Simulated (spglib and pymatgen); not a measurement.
```cif
data_Gd4Ge12Ni4
_chemical_formula_sum 'Gd4 Ni4 Ge12'
_space_group_name_H-M_alt 'Cmmm'
_space_group_IT_number 65
_space_group_name_Hall '-C 2 2'
_cell_length_a 4.14040
_cell_length_b 21.64603
_cell_length_c 4.12777
_cell_angle_alpha 90.000
_cell_angle_beta 90.000
_cell_angle_gamma 90.000
loop_
_atom_site_label
_atom_site_type_symbol
_atom_site_symmetry_multiplicity
_atom_site_Wyckoff_symbol
_atom_site_fract_x
_atom_site_fract_y
_atom_site_fract_z
_atom_site_occupancy
Gd1 Gd 4 j 0.50000 0.33156 0.50000 1
Ni1 Ni 4 i 0.00000 0.38983 0.00000 1
Ge1 Ge 4 i 0.00000 0.28345 0.00000 1
Ge2 Ge 4 j 0.50000 0.05717 0.50000 1
Ge3 Ge 4 i 0.00000 0.05726 0.00000 1
```

Q: Which lines does a powder of this crystal give with Cu Kα radiation (λ = 1.54184 Å)?

A: Simulated powder pattern, Cu Kα, λ = 1.54184 Å (kinematic, ideal powder, no thermal factors, no anomalous dispersion; the 30 strongest lines at most, above 1 %, up to 2θ = 90°):

| 2θ (°) | d (Å) | I/Imax (%) | hkl |
|---|---|---|---|
| 16.38 | 5.412 | 5.8 | (040) |
| 24.79 | 3.591 | 6.8 | (130) |
| 29.86 | 2.992 | 4.7 | (150) |
| 32.97 | 2.716 | 25 | (061) |
| 33.06 | 2.709 | 100 | (131) |
| 33.11 | 2.706 | 10 | (080) |
| 36.26 | 2.478 | 7.5 | (170) |
| 37.11 | 2.423 | 12 | (151) |
| 39.84 | 2.263 | 5.4 | (081) |
| 42.56 | 2.124 | 8.2 | (171) |
| 43.52 | 2.080 | 22 | (190) |
| 43.73 | 2.070 | 25 | (200) |
| 43.87 | 2.064 | 25 | (002) |
| 47.42 | 1.917 | 4.6 | (0 10 1) |
| 49.05 | 1.857 | 6.1 | (191) |
| 55.60 | 1.653 | 7.3 | (0 12 1) |
| 55.84 | 1.647 | 11 | (261) |
| 55.92 | 1.644 | 4.7 | (280) |
| 56.04 | 1.641 | 4.6 | (082) |
| 56.36 | 1.632 | 5.8 | (1 11 1) |
| 58.18 | 1.586 | 3.8 | (172) |
| 63.50 | 1.465 | 14 | (192) |
| 63.67 | 1.462 | 16 | (202) |
| 73.14 | 1.294 | 8.6 | (1 15 1) |
| 73.29 | 1.292 | 6.3 | (2 12 1) |
| 73.54 | 1.288 | 9.6 | (331) |
| 73.67 | 1.286 | 4.1 | (282) |
| 73.74 | 1.285 | 9.5 | (133) |
| 79.74 | 1.203 | 3.7 | (0 18 0) |
| 80.18 | 1.197 | 3.5 | (390) |

Structure: Materials Project mp-1079303, relaxed with DFT. By spglib and pymatgen, symprec 0.01 Å.
